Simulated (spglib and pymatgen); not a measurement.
This cell was written in a non-standard basis with a shifted origin.

```
Zr4Pd2N
1.0
   12.56367     0.00000     0.00000
    6.28184     6.28184    12.56367
    0.00000    -6.28184    -6.28184
N Pd Zr
4 8 16
Direct
  0.04057   0.30015   0.99256
  0.04057   0.80015   0.99256
  0.54057   0.30015   0.49256
  0.04057   0.80015   0.49256
  0.75466   0.44379   0.70802
  0.32648   0.80015   0.56438
  0.32648   0.15651   0.27710
  0.68284   0.44379   0.20802
  0.39830   0.15651   0.77710
  0.75466   0.80015   0.06438
  0.75466   0.80015   0.42074
  0.32648   0.80015   0.92074
  0.73501   0.16127   0.10368
  0.54057   0.80015   0.99256
  0.34613   0.43903   0.52032
  0.34613   0.80015   0.24256
  0.98501   0.16127   0.96480
  0.34613   0.43903   0.88144
  0.54057   0.30015   0.99256
  0.98501   0.16127   0.60368
  0.98501   0.80015   0.24256
  0.09613   0.43903   0.38144
  0.54057   0.80015   0.49256
  0.09613   0.80015   0.74256
  0.04057   0.30015   0.49256
  0.73501   0.16127   0.46480
  0.09613   0.43903   0.02032
  0.73501   0.80015   0.74256
```

Problem. Find the space group, the conventional cell and the occupied Wyckoff positions.

Solution. Cubic, point group m-3m, Pearson symbol cF112; the primitive cell holds 28 atoms. Sites, in one of the equivalent choices of origin:

Space group Fd-3m, origin choice 1 (No. 227); a = b = c = 12.564 Å, α = β = γ = 90.00°

| atom | site | symmetry | x | y | z |
|---|---|---|---|---|---|
| Zr | 16c | .-3m | 0.1250 | 0.1250 | 0.1250 |
| Zr | 48f | 2.mm | 0.0000 | 0.0000 | 0.3194 |
| Pd | 32e | .3m | 0.3391 | 0.3391 | 0.3391 |
| N | 16d | .-3m | 0.6250 | 0.6250 | 0.6250 |

Structure: Materials Project mp-1194130, relaxed with DFT. Analysis: spglib and pymatgen, 0.01 Å.
